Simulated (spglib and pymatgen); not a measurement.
TmPS structure problem

Here is the system:

```
TmPS
1.0
    5.27313     0.00000     0.00000
    0.00000     5.25241     0.00000
    0.00000     0.00000    16.51061
Tm P S
8 8 8
Direct
  0.98409   0.25000   0.86164
  0.01591   0.75000   0.13836
  0.51591   0.75000   0.36164
  0.48409   0.25000   0.63836
  0.51338   0.25000   0.14619
  0.48662   0.75000   0.85381
  0.98662   0.75000   0.64619
  0.01338   0.25000   0.35381
  0.79083   0.46335   0.49729
  0.20917   0.53665   0.50271
  0.70917   0.53665   0.99729
  0.29083   0.46335   0.00271
  0.29083   0.03665   0.00271
  0.70917   0.96335   0.99729
  0.20917   0.96335   0.50271
  0.79083   0.03665   0.49729
  0.98551   0.25000   0.68904
  0.01449   0.75000   0.31096
  0.51449   0.75000   0.18904
  0.48551   0.25000   0.81096
  0.50997   0.25000   0.31534
  0.49003   0.75000   0.68466
  0.99003   0.75000   0.81534
  0.00997   0.25000   0.18466
```

Problem. What is the symmetry of this crystal? Give space group, standard cell and sites.

Solution. Orthorhombic, point group mmm, Pearson symbol oP24; the primitive cell holds 24 atoms. Sites, in one of the equivalent choices of origin:

Space group Pnma (No. 62); a = 5.273 Å, b = 5.252 Å, c = 16.511 Å, α = β = γ = 90.00°

```csv
atom,site,symmetry,x,y,z
Tm,4c,.m.,0.0159,0.7500,0.1384
Tm,4c,.m.,0.0134,0.2500,0.3538
P,8d,1,0.2908,0.0367,0.0027
S,4c,.m.,0.0145,0.7500,0.3110
S,4c,.m.,0.0100,0.2500,0.1847
```

The structure is the DFT-relaxed one (GGA, GGA+U or r2SCAN) of Materials Project entry mp-1192180. Analysis: spglib and pymatgen, 0.01 Å.
